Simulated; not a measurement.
```cif
data_CTi
_chemical_formula_sum 'Ti1 C1'
_space_group_name_H-M_alt 'P-6m2'
_space_group_IT_number 187
_space_group_name_Hall 'P -6 2'
_cell_length_a 2.98272
_cell_length_b 2.98272
_cell_length_c 2.66194
_cell_angle_alpha 90.000
_cell_angle_beta 90.000
_cell_angle_gamma 120.000
loop_
_atom_site_label
_atom_site_type_symbol
_atom_site_symmetry_multiplicity
_atom_site_Wyckoff_symbol
_atom_site_fract_x
_atom_site_fract_y
_atom_site_fract_z
_atom_site_occupancy
Ti1 Ti 1 a 0.00000 0.00000 0.00000 1
C1 C 1 f 0.66667 0.33333 0.50000 1
```

Problem. Compute the powder pattern for Co Kα radiation (λ = 1.79026 Å).

Solution. Simulated powder pattern, Co Kα, λ = 1.79026 Å (kinematic, ideal powder, no thermal factors, no anomalous dispersion; the 30 strongest lines at most, above 1 %, up to 2θ = 90°):

```csv
2θ (°),d (Å),I/Imax (%),hkl
39.30,2.662,26,(0001)
40.55,2.583,100,(1 0 -1 0)
57.75,1.854,100,(1 0 -1 1)
73.77,1.491,26,(1 1 -2 0)
84.53,1.331,5.9,(0002)
86.94,1.301,16,(1 1 -2 1)
87.75,1.292,10.0,(2 0 -2 0)
```

The structure was relaxed: LDA, not spin-polarised, no dispersion term. The cell is a decorated prototype, which may or may not be a known phase. Worked out with spglib and pymatgen to 0.01 Å.
